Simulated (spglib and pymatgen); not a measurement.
**EuIn2Ni9 structure problem**

An unreduced description of a crystal follows.

```xyz
24
Lattice="7.7168 -4.8992 -3.0765 3.2969 -5.8343 -4.9268 5.6875 6.6452 -4.0633" Properties=species:S:1:pos:R:3 pbc="T T T"
Eu     7.1773    -1.9391    -4.5170
Eu     6.1626     3.8331    -5.0104
In     9.0785    -6.2944    -6.8575
In     8.5729    -3.4180    -7.1034
In    12.7997     1.8356    -6.9740
In     7.2424     0.9315    -6.1233
Ni     9.1261    -4.6004    -4.6053
Ni     5.2284     0.7223    -4.4288
Ni    11.1889    -2.3526    -7.4502
Ni    10.7365    -4.6442    -8.4300
Ni     4.1928    -1.5534    -4.0233
Ni    10.1618    -2.3247    -5.0108
Ni     4.9157    -3.9848    -4.5214
Ni     9.2747    -0.8867    -6.8369
Ni    11.0599     0.0626    -8.3626
Ni     2.8711    -3.4588    -3.1218
Ni     5.0799    -2.9915    -2.1972
Ni     3.1656    -1.5255    -1.5839
Ni    12.7357    -5.7276    -9.4395
Ni     3.3188     0.5105    -2.9788
Ni    12.2791    -3.1298    -9.6616
Ni    11.4834    -0.4194    -5.9123
Ni     6.9149    -5.0682    -5.5310
Ni    10.0210     1.3835    -6.5487
```

Question: What is the symmetry of this crystal? Give space group, standard cell and sites.

Answer: Tetragonal, point group 4/mmm, Pearson symbol tP24; the primitive cell holds 24 atoms. Sites, in one of the equivalent choices of origin:

Space group P4/mbm (No. 127); a = b = 8.318 Å, c = 4.882 Å, α = β = γ = 90.00°

| atom | site | symmetry | x | y | z |
|---|---|---|---|---|---|
| Eu | 2a | 4/m.. | 0.0000 | 0.0000 | 0.0000 |
| In | 4g | m.2m | 0.1246 | 0.3754 | 0.0000 |
| Ni | 8k | ..m | 0.3236 | 0.1764 | 0.2501 |
| Ni | 8j | m.. | 0.0651 | 0.2099 | 0.5000 |
| Ni | 2c | m.mm | 0.0000 | 0.5000 | 0.5000 |

Structure: Materials Project mp-1191370, relaxed with DFT. Worked out with spglib and pymatgen to 0.01 Å.
